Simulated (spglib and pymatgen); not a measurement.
```cif
data_B16Eu8Ir16
_chemical_formula_sum 'Eu8 B16 Ir16'
_space_group_name_H-M_alt 'Fddd :1'
_space_group_IT_number 70
_space_group_name_Hall 'F 2 2 -1d'
_cell_length_a 6.01888
_cell_length_b 9.38040
_cell_length_c 10.71145
_cell_angle_alpha 90.000
_cell_angle_beta 90.000
_cell_angle_gamma 90.000
loop_
_atom_site_label
_atom_site_type_symbol
_atom_site_symmetry_multiplicity
_atom_site_Wyckoff_symbol
_atom_site_fract_x
_atom_site_fract_y
_atom_site_fract_z
_atom_site_occupancy
Eu1 Eu 8 b 0.50000 0.50000 0.50000 1
B1 B 16 f 0.00000 0.17583 0.00000 1
Ir1 Ir 16 g 0.00000 0.00000 0.13068 1
```

Task: How many optical modes are there at Γ, of which symmetry, and which show in IR and Raman spectra?

Result: Point group mmm, 10 atoms in the primitive cell, 30 modes. Γ = 2Ag + 4B1g + 4B2g + 5B3g + 2Au + 4B1u + 4B2u + 5B3u. Acoustic: B1u + B2u + B3u. IR active: 3B1u + 3B2u + 4B3u. Raman active: 2Ag + 4B1g + 4B2g + 5B3g. Silent: 2Au. (Labels as in phonopy's character tables, standard setting.)

Coordinates from mp-20976 of the Materials Project (computed, not measured). Worked out with spglib and pymatgen to 0.01 Å.
